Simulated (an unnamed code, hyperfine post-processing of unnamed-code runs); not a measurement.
# Fermi-contact shifts in LiMnP3O9, part 2 of 2

Aim: the shifts that the unpaired electrons of Mn give to the NMR lines of 7Li, 31P and 17O in LiMnP3O9 at 340 K.

DFT, PBEsol+U, plane-wave PAW, default files, collinear spin, scalar-relativistic.

So far. Step 2 (All moments parallel): Spin density in the ac plane at fractional y = 0.155, with atoms of Mn and P and O and Li within 0.2 Å of it.

## 3. Spin flips (continued)

The parallel state has -22691.5880 eV at zero smearing. Each flip reverses one ion with all its periodic images. It gives an energy and, by half the change of the contact field, the share of that set of ions in each shift at 340 K (ppm; atoms of one site can get unlike shares):

```
atom reversed  energy (eV)  change (meV)        Li         P(1)         P(2)        P(3)        O(1)         O(2)         O(3)
          Mn1  -22691.5905          -2.5  1.5 / 30  2230 / 2940  2920 / 8560  333 / 2560  287 / 9530  317 / 10700  9330 / 9580
```

In mean-field theory Θ = ΔE (S + 1) / (6 S k_B): Θ = -7 K. Couplings between an ion and its own images are missing, but in this cell they lie beyond the nearest magnetic neighbours. Θ = 0 is used for the shifts.

## 4. Other levels of theory

Spin transfer to the ligands hangs on how far the functional delocalises the open shell, so other levels show how much the fields depend on it.

Contact fields (T) with all moments parallel; times on 4 threads of Intel Xeon Platinum 8375C at 2.90GHz (Ice Lake), shared host. Each level takes the cutoff that its files ask for.

```
              level  moment (μB)  time       Li   P(1)  P(2)   P(3)  O(1)  O(2)
PBEsol +U Mn 3.9 eV        10.00  30 s  0.00681   1.12  2.49  0.629  2.13  2.39
r2SCAN +U Mn 2.5 eV        10.00  49 s  0.00201   1.15  2.58  0.632  2.63  2.95
     LDA +U Mn 5 eV        10.00  24 s  0.00739  0.978  2.22  0.540  1.85  2.10
```

## 5. From fields to shifts

The shift is δ = B · g μB (S + 1) / (3 k_B (T − Θ)) with g = 2; at 340 K and Θ = 0 K one tesla gives 4610 ppm. The anisotropy is a sum over point dipoles on the Mn ions, scaled alike; on atoms bound to Mn, spin in their own p shell adds an anisotropy that this leaves out.

```
site  nucleus  δ_iso (ppm)  reduced anisotropy (ppm)  asymmetry
  Li      7Li           31                      2110       0.16
P(1)      31P         5180                      1340       0.57
P(2)      31P        11500                     -1410       0.53
P(3)      31P         2900                       713       1.00
O(1)      17O         9810                      3030       0.25
O(2)      17O        11000                      3760       0.16
O(3)      17O        18900                      3770       0.96
O(4)      17O        11400                      3370       0.10
O(5)      17O         1220                      1540       0.98
O(6)      17O         1210                       394       0.16
O(7)      17O         1430                       300       0.71
O(8)      17O         1940                      1410       0.70
O(9)      17O        14500                      4580       0.28
```

The reduced anisotropy is δ_zz − δ_iso, with zz the principal value farthest from δ_iso. The Weiss constant adds its own doubt: exchange couplings from semilocal functionals with a U can miss even their sign, and a Θ lower by 100 K would lower every shift by 23 %.

7Li MAS at 9.4 T (155.6 MHz), 20 kHz, 340 K; contact and dipolar shift alone, no orbital or quadrupolar part; the isotropic lines and the strongest sidebands, 30 of 31 lines. Lines of the NMR spectrum (strongest = 100):

```
position (ppm)      label  intensity
       -1382.9     Li -11        4.6
       -1254.4     Li -10         13
       -1125.8      Li -9         34
        -997.2      Li -8         69
        -868.6      Li -7        100
        -740.1      Li -6         91
        -611.5      Li -5         73
        -482.9      Li -4         46
        -354.3      Li -3         36
        -225.8      Li -2         34
         -97.2      Li -1         43
          31.4  Li centre         34
         159.9      Li +1         33
         288.5      Li +2         31
         417.1      Li +3         28
         545.7      Li +4         31
         674.2      Li +5         28
         802.8      Li +6         23
         931.4      Li +7         26
        1060.0      Li +8         28
        1188.5      Li +9         23
        1317.1     Li +10         18
        1445.7     Li +11         22
        1574.3     Li +12         27
        1702.8     Li +13         27
        1831.4     Li +14         22
        1960.0     Li +15         15
        2088.5     Li +16        8.5
        2217.1     Li +17        4.2
        2345.7     Li +18        1.8
```

31P MAS at 9.4 T (162.2 MHz), 20 kHz, 340 K; contact and dipolar shift alone, no orbital or quadrupolar part; the isotropic lines and the strongest sidebands, 30 of 62 lines. NMR lines, with heights relative to the strongest:

```
position (ppm)        label  intensity
        2404.5      P(3) -4         53
        2527.8      P(3) -3         63
        2651.1      P(3) -2         51
        2774.5      P(3) -1         77
        2897.8  P(3) centre        100
        3021.1      P(3) +1         77
        3144.5      P(3) +2         51
        3267.8      P(3) +3         63
        3391.1      P(3) +4         53
        4315.1      P(1) -7         31
        4438.4      P(1) -6         45
        4561.7      P(1) -5         42
        4685.1      P(1) -4         44
        4808.4      P(1) -3         57
        4931.7      P(1) -2         60
        5055.1      P(1) -1         55
        5178.4  P(1) centre         41
        5301.7      P(1) +1         32
        5548.4      P(1) +3         34
        5671.7      P(1) +4         31
       10984.2      P(2) -4         30
       11354.2      P(2) -1         31
       11477.5  P(2) centre         35
       11600.8      P(2) +1         51
       11724.2      P(2) +2         58
       11847.5      P(2) +3         56
       11970.8      P(2) +4         48
       12094.2      P(2) +5         40
       12217.5      P(2) +6         46
       12340.8      P(2) +7         34
```

## 6. Summary of results

```json
{"spin of Mn": "2.50", "Weiss constant, mean field (rough, not used)": "-7 K", "7Li contact shift at 340 K, Θ = 0 K": "31 ppm", "31P contact shift at 340 K, Θ = 0 K": "5180, 11500, 2900 ppm"}
```

**Reading.** At 340 K the Mn moments shift 7Li on Li by 31 ppm, 31P on P(1) by 5180 ppm, 31P on P(2) by 11500 ppm, 31P on P(3) by 2900 ppm, 17O on O(1) by 9810 ppm and 17O on O(2) by 11000 ppm, scaled with a pure Curie law. No measured Weiss constant is at hand, and the one from single flips is too rough to scale with, so the shifts are given for a pure Curie law; each 30 K of Θ would move them by about 9 %. Over the levels shown that keep the moment, the field at Li runs from 0.00201 T (r2SCAN +U Mn 2.5 eV) to 0.00739 T (LDA +U Mn 5 eV). 1 further run of this session (trial settings, or flips that did not finish) is not shown. All this holds only well above the ordering temperature and the strongest exchange, neither of which is computed. The orbital (chemical) shift and the pseudocontact shift from g anisotropy are not included. For anions bound to the magnetic ion the point-dipole anisotropy lacks the spin in their own p orbitals, and their lines are broad and relax fast. The dipole sum is for a spherical crystallite; bulk susceptibility, which broadens real lines, and quadrupolar couplings are left out.

[Logs are printed without paths, hosts, clocks, repeated set-up lines and the standing remarks that a program may print on its own settings, such as how far it seeks lower states.]

[Hosts, paths, dates, database ids (printed as entryN), source tags and the programs' standing remarks are cut or masked in the printed files.]
